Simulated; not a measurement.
**KBaLaWO6 (F-43m): the dielectric response by several routes**

Wanted: ε∞ of KBaLaWO6 (F-43m) from perturbation theory, a sum over states and the RPA step of G0W0, with cost.

Method: linear response on PBE, plane waves, PAW.

Most raw output is cut from this account.

## 1. The structure

It takes space group F-43m (No. 216, cubic). The conventional cell has a = 8.689 Å, b = 8.689 Å, c = 8.689 Å, α = 90.00°, β = 90.00°, γ = 90.00°. K has 12 O at 3.08 Å nearest. Nearest to Ba lie 12 O at 3.08 Å. Nearest to La lie 6 O at 2.39 Å. W has 6 O at 1.96 Å nearest. Nearest to O lie 1 W at 1.96 Å and 1 La at 2.39 Å and 2 K at 3.08 Å and 2 Ba at 3.08 Å. Farther neighbours and most contacts between anions are not listed.

The cell and positions are those that the Materials Project relaxed with its own functionals (PBE, PBE+U or r2SCAN), kept fixed. Spin-orbit coupling is left out unless a step names it.

## 2. Response to a homogeneous field

The response to a uniform field gives ε∞, a yardstick for the screening that GW builds on its mesh.

This step: dielectric response by perturbation theory, PBE, plane waves, PAW; PAW set soft_1.

input.yaml reads:

```yaml
crystal:
  lattice:
    - [0.0, 4.34454689, 4.34454689]
    - [4.34454689, 0.0, 4.34454689]
    - [4.34454689, 4.34454689, 0.0]
  atoms:
    - { symbol: K, position: [0.25, 0.25, 0.25] }
    - { symbol: Ba, position: [0.75, 0.75, 0.75] }
    - { symbol: La, position: [0.0, 0.0, 0.0] }
    - { symbol: W, position: [0.5, 0.5, 0.5] }
    - { symbol: O, position: [0.72548586, 0.27451414, 0.27451414] }
    - { symbol: O, position: [0.27451414, 0.72548586, 0.72548586] }
    - { symbol: O, position: [0.72548586, 0.72548586, 0.27451414] }
    - { symbol: O, position: [0.27451414, 0.27451414, 0.72548586] }
    - { symbol: O, position: [0.27451414, 0.72548586, 0.27451414] }
    - { symbol: O, position: [0.72548586, 0.27451414, 0.72548586] }
kpoints:
  mp_grid: { grid: [4, 4, 4] }
hamiltonian:
  xc: pbe
  pseudopotentials: { kind: paw, paw: { folder: soft_1 } }
scf:
  occupations: { method: fixed }
dielectric: {}
```

Command:

```console
$ dft run input.yaml --threads 2 --pin off --max-ram 92160MiB --backend cuda --events-out ev --progress --plain --runs-dir out --devices 1 --max-vram 13GiB
```

The job ended after 41 s (1 × NVIDIA H100 80GB HBM3 (shared by 6 runs) with 2 threads of AMD EPYC 7R13 (Zen 3), shared host; peak memory 1.7 GiB; 59 s of CPU time).

Numbers from this step:

- stated error of ε∞: 0.023

One over ε∞ averages 0.22, near the quarter of exact exchange in PBE0.

High-frequency dielectric tensor:

```
4.64 0.00 0.00
0.00 4.64 0.00
0.00 0.00 4.64
```

Born effective charge (e), principal values of the symmetric part by kind of site:

| atom | atoms with these values | low | middle | high | mean |
| --- | --- | --- | --- | --- | --- |
| K1 | 1 | 1.20 | 1.20 | 1.20 | 1.20 |
| Ba2 | 1 | 2.76 | 2.76 | 2.76 | 2.76 |
| La3 | 1 | 5.39 | 5.39 | 5.39 | 5.39 |
| W4 | 1 | 7.98 | 7.98 | 7.98 | 7.98 |
| O5 | 6 | -5.44 | -1.81 | -1.42 | -2.89 |

In full for O5:

```
-5.44  0.00  0.00
 0.00 -1.61  0.20
 0.00  0.20 -1.61
```

## 3. Independent-particle spectrum

The independent-particle spectrum shows where the oscillator strength lies, before excitons and local fields.

This step: independent-particle optics on PBE, plane waves, PAW; PAW set soft_1.

Changes to input.yaml since step 2:

```diff
@@ -17,3 +17,3 @@
 kpoints:
-  mp_grid: { grid: [4, 4, 4] }
+  mp_grid: { grid: [6, 6, 6] }
 hamiltonian:
@@ -23,2 +23,4 @@
   occupations: { method: fixed }
-dielectric: {}
+  n_extra_bands: 112
+output:
+  optics: { e_range: [0, 25], de: 0.1, sigma: 0.2 }
```

It took 24 s on 1 × NVIDIA H100 80GB HBM3 (shared by 6 runs) with 2 threads; peak memory 2.2 GiB; 39 s of CPU time.

This step gave:

```
ε∞ without local fields (xx, yy, zz)                                   : 5.073, 5.073, 5.073
electrons in the f-sum (xx, yy, zz)                                    : 61.47, 61.47, 61.47
bands in the explicit sum (the static value is completed to all bands) : 152
```

The sum gives ε∞ = 5.07 without local fields.

Independent particles, no local fields, Gaussian width 0.2 eV. The ε₂, xx=yy=zz by photon energy; read off at these points:

| photon energy (eV) | ε₂, xx=yy=zz |
| --- | --- |
| 2.00 | 0 |
| 2.50 | 0.00761 |
| 3.00 | 0.308 |
| 3.50 | 2.12 |
| 4.00 | 7.85 |
| 4.20 | 9.38 |
| 4.50 | 6.25 |
| 5.00 | 2.37 |
| 5.50 | 2.32 |
| 6.00 | 2.30 |
| 6.50 | 4.70 |
| 7.00 | 3.95 |
| 7.50 | 3.78 |
| 8.00 | 5.03 |
| 8.50 | 3.88 |
| 9.00 | 4.10 |
| 9.50 | 3.82 |
| 10.00 | 3.32 |
| 10.50 | 2.03 |
| 11.00 | 1.95 |
| 11.50 | 1.49 |
| 12.00 | 0.947 |
| 12.50 | 0.866 |
| 13.00 | 0.942 |
| 13.50 | 0.868 |
| 14.00 | 1.08 |
| 14.50 | 0.969 |
| 15.00 | 1.01 |
| 15.50 | 1.09 |
| 16.00 | 1.20 |
| 16.50 | 2.09 |
| 17.00 | 2.60 |
| 17.40 | 3.64 |
| 17.50 | 3.63 |
| 18.00 | 1.35 |
| 18.50 | 1.79 |
| 19.00 | 3.90 |
| 19.50 | 2.44 |
| 20.00 | 1.85 |
| 20.50 | 1.64 |
| 21.00 | 1.52 |
| 21.50 | 1.90 |
| 22.00 | 2.42 |
| 22.50 | 1.32 |
| 23.00 | 0.900 |
| 23.50 | 0.967 |
| 24.00 | 1.01 |
| 24.50 | 0.829 |
| 25.00 | 0.762 |

The loss function, xx=yy=zz has structure finer than the step of the table below, so its rows give means over 1 eV, whole bins alone (the curve runs from 0 to 25 eV). Peaks (eV: height): 4.8: 0.288, 11.9: 0.936, 18.0: 0.699, 20.9: 0.647, 24.5: 1.17.

Independent particles, no local fields, Gaussian width 0.2 eV. Table of loss function, xx=yy=zz by photon energy; means over each step:

photon energy (eV), loss function, xx=yy=zz and a bar:
```
        2       0.00 
        3       0.01 
        4       0.07 ##
        5       0.21 ######
        6       0.11 ###
        7       0.16 #####
        8       0.19 ######
        9       0.24 #######
       10       0.33 ##########
       11       0.54 ################
       12       0.81 ########################
       13       0.49 ###############
       14       0.35 ##########
       15       0.27 ########
       16       0.20 ######
       17       0.22 ######
       18       0.42 #############
       19       0.27 ########
       20       0.53 ################
       21       0.60 ##################
       22       0.46 ##############
       23       0.90 ###########################
       24       1.01 ##############################
```

## 4. RPA screening from the G0W0 run

Now the one-shot GW correction: screening in the RPA, then the self-energy of the levels asked for. This step takes PAW set soft_1 files.

This step: G0W0 on PBE, plane waves, PAW; PAW set soft_1.

Changes to input.yaml since step 3:

```diff
@@ -17,3 +17,3 @@
 kpoints:
-  mp_grid: { grid: [6, 6, 6] }
+  mp_grid: { grid: [4, 4, 4] }
 hamiltonian:
@@ -23,4 +23,7 @@
   occupations: { method: fixed }
-  n_extra_bands: 112
-output:
-  optics: { e_range: [0, 25], de: 0.1, sigma: 0.2 }
+gw:
+  n_empty_bands: 899
+  ecut_chi: 180.0
+  qp_bands: [v3, c3]
+  qp_kpoints: band_edges
+  screening: { model: contour_deformation }
```

The job ended after 72 s (1 × NVIDIA H100 80GB HBM3 (shared by 6 runs) with 2 threads; peak memory 3 GiB; 1.8 min of CPU time).

This step gave:

- bands summed: 939
- RPA ε∞ on this mesh (eigenvalues): 4.418, 4.418, 4.418
- plane waves in the screening matrix: 893
- G0W0 gap on the mesh: 3.707 eV
- k of the valence top: 0, 0, 0
- k of the conduction bottom: 0, -0.5, -0.5
- starting gap on the mesh: 2.495 eV
- least direct G0W0 gap on the computed points: 3.744 eV

The gap on the mesh goes from 2.50 eV to 3.71 eV, a correction of +1.21 eV. Between the two edge states, bare exchange in place of the xc potential would open the gap by 10.06 eV, and correlation takes back 8.85 eV.

Mean over the mesh in bins of 0.25 1/Å. The static inverse dielectric function, diagonal by length of q+G:

| length of q+G (Å⁻¹) | static inverse dielectric function, diagonal |
| --- | --- |
| 0.33 | 0.254 |
| 0.57 | 0.295 |
| 0.77 | 0.340 |
| 1.01 | 0.401 |
| 1.26 | 0.468 |
| 1.50 | 0.530 |
| 1.76 | 0.592 |
| 2.01 | 0.646 |
| 2.26 | 0.692 |
| 2.50 | 0.734 |
| 2.75 | 0.772 |
| 3.00 | 0.804 |
| 3.25 | 0.829 |
| 3.50 | 0.851 |
| 3.75 | 0.870 |
| 4.00 | 0.886 |
| 4.25 | 0.900 |
| 4.50 | 0.913 |
| 4.74 | 0.924 |
| 5.00 | 0.935 |
| 5.25 | 0.944 |
| 5.50 | 0.952 |
| 5.74 | 0.959 |
| 6.00 | 0.966 |
| 6.25 | 0.971 |
| 6.50 | 0.976 |
| 6.75 | 0.980 |

## 5. The values together

Times are wall times on 1 × NVIDIA H100 80GB HBM3 (shared by 6 runs) with 2 threads of AMD EPYC 7R13 (Zen 3), shared host, good to a factor of about two.

| method | mesh | ε∞, low | middle | high | mean | time |
| --- | --- | --- | --- | --- | --- | --- |
| perturbation theory (local fields and xc kernel) | 4×4×4 (response on 64 points) | 4.64 | 4.64 | 4.64 | 4.64 | 41 s |
| sum over states (no local fields) | 6×6×6 | 5.07 | 5.07 | 5.07 | 5.07 | 24 s |
| RPA with local fields, on the GW mesh | 4×4×4 | 4.42 | 4.42 | 4.42 | 4.42 | 72 s |

## 6. Outcome

| Item | Value |
| --- | --- |
| perturbation theory (local fields and xc kernel) | 4.64, 4.64, 4.64 |
| sum over states (no local fields) | 5.07, 5.07, 5.07 |
| RPA with local fields, on the GW mesh | 4.42, 4.42, 4.42 |

**Reading.** Mean Born effective charge: K1 1.20, Ba2 2.76, La3 5.39, W4 7.98, O5 -2.89 e. The most distinct maxima of the ε₂, xx=yy=zz lie at 4.2, 8.0, 17.4 and 19.0 eV, the highest at 4.2 eV. The most distinct maxima of the loss function, xx=yy=zz lie at 4.8, 11.9, 18.0, 20.9 and 24.5 eV, the highest at 24.5 eV. The sum without local fields gives 5.07 in the mean against 4.64 by perturbation theory; local fields lower ε∞ and the xc kernel gives part of it back, though the sum also carries the error of its own mesh. The RPA values on the 4×4×4 mesh average 0.95 times those of perturbation theory (means 4.42 and 4.64). Without the xc kernel RPA should lie a little lower, as the mean does. PBE usually puts the gap too low, which tends to raise ε∞. Ions are clamped, so the lattice part of the static constant is not in these numbers.

[Paths, hosts, dates, memory and timing lines, banners, echoed tables and standing remarks are left out of the program output.]

[Logs are printed without paths, hosts, clocks, repeated set-up lines and the standing remarks that a program may print on its own settings, such as how far it seeks lower states.]

[Runs of the session that timed out or met a known fault of the program may be left out.]

[Cells called generated may have been cut or substituted from an entry of the Crystallography Open Database or the Materials Project.]

[Hosts, paths, dates, database ids (printed as entryN), source tags and the programs' standing remarks are cut or masked in the printed files.]
